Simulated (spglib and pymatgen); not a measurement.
NdCu3Pd2: orthorhombic, a = 4.9219 Å, b = 5.4485 Å, c = 7.2569 Å, α = 90.00°, β = 90.00°, γ = 90.00°.

Compute d for (-1 0 1) and (233) and their interplanar angle.

d(-1 0 1) = 4.073 Å, d(233) = 1.251 Å, angle between normals 97.5°; both lie in the zone [-3 5 -3].

Give the spacings of the planes (2 3 -2) and (-1 2 1) and the angle between them.

d(2 3 -2) = 1.356 Å, d(-1 2 1) = 2.264 Å, angle between normals 75.5°; both lie in the zone [101].

Compute d for (131) and (-1 -2 3) and their interplanar angle.

d(131) = 1.659 Å, d(-1 -2 3) = 1.698 Å, angle between normals 121.7°; both lie in the zone [11 -4 1].

The structure is the DFT-relaxed one (GGA, GGA+U or r2SCAN) of Materials Project entry mp-1220182. (spglib and pymatgen; tolerance 0.01 Å.)
